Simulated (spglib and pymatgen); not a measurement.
This cell was written in a non-standard basis with a shifted origin.

```cif
data_Ba2P20
_chemical_formula_sum 'Ba2 P20'
_space_group_name_H-M_alt 'P 1'
_space_group_IT_number 1
_cell_length_a 14.11248
_cell_length_b 7.22169
_cell_length_c 7.22169
_cell_angle_alpha 53.313
_cell_angle_beta 59.221
_cell_angle_gamma 72.198
loop_
_space_group_symop_operation_xyz
  'x, y, z'
loop_
_atom_site_label
_atom_site_type_symbol
_atom_site_fract_x
_atom_site_fract_y
_atom_site_fract_z
_atom_site_occupancy
Ba1 Ba 0.68066 0.08777 0.23232 1
Ba2 Ba 0.18066 0.71297 0.35752 1
P1 P 0.40436 0.49187 0.91272 1
P2 P 0.25716 0.08697 0.65502 1
P3 P 0.40546 0.99147 0.41122 1
P4 P 0.87126 0.67227 0.12582 1
P5 P 0.52106 0.52207 0.33542 1
P6 P 0.87126 0.17187 0.62622 1
P7 P 0.12806 0.96777 0.66492 1
P8 P 0.02106 0.76947 0.08282 1
P9 P 0.12026 0.45247 0.15742 1
P10 P 0.37126 0.12847 0.08282 1
P11 P 0.62806 0.83297 0.03012 1
P12 P 0.90546 0.80927 0.72902 1
P13 P 0.75716 0.71377 0.78182 1
P14 P 0.02106 0.27867 0.57362 1
P15 P 0.58086 0.51007 0.75442 1
P16 P 0.37126 0.62887 0.58242 1
P17 P 0.62026 0.34827 0.55322 1
P18 P 0.08086 0.29067 0.03502 1
P19 P 0.52106 0.03127 0.82622 1
P20 P 0.90436 0.30887 0.22972 1
```

Question: Find the space group, the conventional cell and the occupied Wyckoff positions.

Answer: Orthorhombic, point group mm2, Pearson symbol oS44; the primitive cell holds 22 atoms. Sites, in one of the equivalent choices of origin:

Space group Cmc2₁ (No. 36); a = 6.480 Å, b = 12.908 Å, c = 12.125 Å, α = 90.00°, β = 90.00°, γ = 90.00°

| atom | site | symmetry | x | y | z |
|---|---|---|---|---|---|
| Ba | 4a | m.. | 0.0000 | 0.1874 | 0.0058 |
| P | 4a | m.. | 0.0000 | 0.6097 | 0.1056 |
| P | 4a | m.. | 0.0000 | 0.0674 | 0.5584 |
| P | 4a | m.. | 0.0000 | 0.5915 | 0.2821 |
| P | 4a | m.. | 0.0000 | 0.1866 | 0.4293 |
| P | 4a | m.. | 0.0000 | 0.0911 | 0.2810 |
| P | 4a | m.. | 0.0000 | 0.4479 | 0.0662 |
| P | 8b | 1 | 0.2454 | 0.3763 | 0.1654 |
| P | 8b | 1 | 0.2502 | 0.4783 | 0.3152 |

The structure is the DFT-relaxed one (GGA, GGA+U or r2SCAN) of Materials Project entry mp-28035. (spglib and pymatgen; tolerance 0.01 Å.)
